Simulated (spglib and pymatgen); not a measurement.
```
CELL_PARAMETERS angstrom
      6.93104     0.00000     0.00000
     -3.09408    10.15603     0.00000
     -3.42298    -3.04057    12.86938
ATOMIC_POSITIONS crystal
  Ta 0.39350 0.26570 0.15580
  Ta 0.60650 0.73430 0.84420
  P  0.08290 0.42440 0.69020
  P  0.91710 0.57560 0.30980
  P  0.96480 0.87790 0.25830
  P  0.03520 0.12210 0.74170
  P  0.77200 0.69010 0.40610
  P  0.22800 0.30990 0.59390
  P  0.12180 0.80750 0.49690
  P  0.87820 0.19250 0.50310
  S  0.79550 0.05030 0.59440
  S  0.20450 0.94970 0.40560
  S  0.30700 0.18350 0.68670
  S  0.69300 0.81650 0.31330
  S  0.17990 0.62350 0.74700
  S  0.82010 0.37650 0.25300
  S  0.80940 0.36990 0.56210
  S  0.19060 0.63010 0.43790
  S  0.02710 0.31640 0.80420
  S  0.97290 0.68360 0.19580
  Cl 0.51770 0.75900 0.99790
  Cl 0.48230 0.24100 0.00210
  Cl 0.39600 0.48430 0.14790
  Cl 0.60400 0.51570 0.85210
  Cl 0.48030 0.07360 0.18710
  Cl 0.51970 0.92640 0.81290
  Cl 0.63950 0.69730 0.67460
  Cl 0.36050 0.30270 0.32540
  Cl 0.96300 0.83920 0.92240
  Cl 0.03700 0.16080 0.07760
```

Task: Write the same structure as an XYZ file.

Result: 
```xyz
30
Lattice="6.9310 0.0000 0.0000 -3.0941 10.1560 0.0000 -3.4230 -3.0406 12.8694" Properties=species:S:1:pos:R:3 pbc="T T T"
Ta     1.3720     2.2247     2.0050
Ta    -0.9580     4.8907    10.8643
P     -3.1011     2.2116     8.8824
P      3.5151     4.9038     3.9869
P      3.0866     8.1306     3.3242
P     -2.6726    -1.0151     9.5452
P      1.8255     5.7739     5.2263
P     -1.4115     1.3416     7.6431
P     -3.3551     6.6901     6.3948
P      3.7691     0.4253     6.4746
S      3.3234    -1.2965     7.6496
S     -2.9094     8.4119     5.2198
S     -0.7905    -0.2243     8.8374
S      1.2045     7.3398     4.0320
S     -3.2392     4.0610     9.6134
S      3.6532     3.0545     3.2560
S      2.5414     2.0476     7.2339
S     -2.1274     5.0679     5.6355
S     -3.5439     0.7681    10.3496
S      3.9579     6.3473     2.5198
Cl    -2.1760     4.6742    12.8424
Cl     2.5900     2.4412     0.0270
Cl     0.7400     4.4689     1.9034
Cl    -0.3260     2.6466    10.9660
Cl     2.4608     0.1786     2.4079
Cl    -2.0468     6.9369    10.4615
Cl    -0.0342     5.0306     8.6817
Cl     0.4482     2.0848     4.1877
Cl     0.9207     5.7183    11.8707
Cl    -0.5067     1.3971     0.9987
```

The structure is the DFT-relaxed one (GGA, GGA+U or r2SCAN) of Materials Project entry mp-560192. Analysis: spglib and pymatgen, 0.01 Å.
